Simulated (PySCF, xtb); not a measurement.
Complex: CH5NSe (SMILES C[Se]N) (first 8 atoms) with CH4 (SMILES C); geometry from B3LYP-D3(BJ)/def2-TZVP.
(charge 0, multiplicity 1):
```json
[
 {"atom": "C", "x (Å)": "-1.5147", "y (Å)": "-0.5755", "z (Å)": "-0.8686"},
 {"atom": "Se", "x (Å)": "-1.0160", "y (Å)": "-0.3729", "z (Å)": "1.0252"},
 {"atom": "N", "x (Å)": "0.7173", "y (Å)": "-1.0390", "z (Å)": "1.0469"},
 {"atom": "H", "x (Å)": "-1.4872", "y (Å)": "-1.6245", "z (Å)": "-1.1563"},
 {"atom": "H", "x (Å)": "-2.5343", "y (Å)": "-0.2007", "z (Å)": "-0.9625"},
 {"atom": "H", "x (Å)": "-0.8530", "y (Å)": "0.0149", "z (Å)": "-1.4988"},
 {"atom": "H", "x (Å)": "0.7408", "y (Å)": "-2.0110", "z (Å)": "0.7644"},
 {"atom": "H", "x (Å)": "1.3270", "y (Å)": "-0.4958", "z (Å)": "0.4482"},
 {"atom": "C", "x (Å)": "0.0559", "y (Å)": "-0.0385", "z (Å)": "4.5918"},
 {"atom": "H", "x (Å)": "-0.2024", "y (Å)": "0.9951", "z (Å)": "4.3635"},
 {"atom": "H", "x (Å)": "0.6093", "y (Å)": "-0.0756", "z (Å)": "5.5298"},
 {"atom": "H", "x (Å)": "-0.8574", "y (Å)": "-0.6252", "z (Å)": "4.6858"},
 {"atom": "H", "x (Å)": "0.6644", "y (Å)": "-0.4451", "z (Å)": "3.7854"}
]
```

Interaction energies are E(AB) − E(A) − E(B) at the monomers' geometry in the complex; basis-set methods are counterpoise corrected. Rows marked so take none.

Rows in 6-31G* carry no dispersion term and start afresh at each structure (6-31G* with six Cartesian d functions); the Pople sets are all-electron and without relativity.

Programs: PySCF for 6-31G* rows; xtb for the GFN methods. Each number belongs to the level named beside it.

Q: One of these levels gives 0.64 kcal/mol for the interaction energy. Which one is it?
A) GFN-FF
B) GFN2-xTB
C) HF/6-31G*
D) B3LYP/6-31G* (no counterpoise)

A: C, HF/6-31G*. The others give -0.71 (GFN-FF), -1.46 (GFN2-xTB), -0.28 (B3LYP/6-31G* (no counterpoise))
